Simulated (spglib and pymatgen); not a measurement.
A powder of Sr(CoGe)₂ is tetragonal.

Simulated powder pattern, Cu Kα, λ = 1.54184 Å (kinematic, ideal powder, no thermal factors, no anomalous dispersion; the 18 strongest lines at most, above 1 %, up to 2θ = 90°):

```
2θ (°)  I/Imax (%)
------  ----------
16.16           16
31.72           15
32.66          3.2
33.24          100
35.80           52
45.47           54
46.17           23
47.29           11
48.57          3.1
57.48           41
60.34           32
66.26           17
67.70          7.1
68.44          5.2
76.18          8.7
77.66          9.5
84.55          6.7
86.06           11
```

**Question.** Assign Miller indices and find the cell.

**Answer.** Centring I, a = 3.9895 Å, b = 3.9895 Å, c = 10.9664 Å, α = 90.00°, β = 90.00°, γ = 90.00°. Lines: 16.16° (002), 31.72° (110), 32.66° (004), 33.24° (103), 35.80° (112), 45.47° (200), 46.17° (114), 47.29° (105), 48.57° (202), 57.48° (213), 60.34° (116), 66.26° (220), 67.70° (215), 68.44° (008), 76.18° (303), 77.66° (312), 84.55° (314), 86.06° (208). The structure behind the pattern has space group I4/mmm (No. 139); the lines alone need not fix it.

Structure: Materials Project mp-7361, relaxed with DFT. By spglib and pymatgen, symprec 0.01 Å.
